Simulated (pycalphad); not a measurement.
Effect of Sn content in Al-Sn

All values are pycalphad results on the COST 507 light-alloy database (1999) (1 atm), not direct measurements. The database dates from 1999; later assessments differ in places, in temperatures and in the compounds included. Phase fractions are per mole of atoms.

### Question
One of these alloys has its liquidus at 869 K, its solidus at 502 K, and holds FCC_A1 0.78, BCT_A5 0.22 at 500 K. Which?
(A) Al-42.33Sn (wt.%)
(B) Al-34.57Sn (wt.%)
(C) Al-54.58Sn (wt.%)
(D) Al-85.46Sn (wt.%)
(E) Al-14.01Sn (wt.%)

### Answer
C, Al-54.58Sn (wt.%). The others: Al-14.01Sn (wt.%), liquidus 913, solidus 502; Al-34.57Sn (wt.%), liquidus 886, solidus 502; Al-42.33Sn (wt.%), liquidus 878, solidus 502; Al-85.46Sn (wt.%), liquidus 829, solidus 502

FCC_A1 is fcc; BCT_A5 is bct (Sn).
